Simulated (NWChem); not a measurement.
```tsv
	SMILES	formula	geometry optimised at
A	FC1COC1	C3H5FO	PBE0/def2-SVP
B	C1[C@H](F)[C@H]1O	C3H5FO	PBE0/def2-SVP
C	BC(C)C	C3H9B	B3LYP/6-31G* (spherical d)
D	C(=C\F)/OC	C3H5FO	PBE0/def2-SVP
```

**Question.** Rank by dipole moment, lowest first, as NWChem gives it at LDA (Slater exchange, VWN5)/def2-SVP. Flexible species stand in one conformer each, which need not be the lowest.

**Answer.** C (0.78 D), A (1.20 D), D (2.00 D), B (2.29 D)
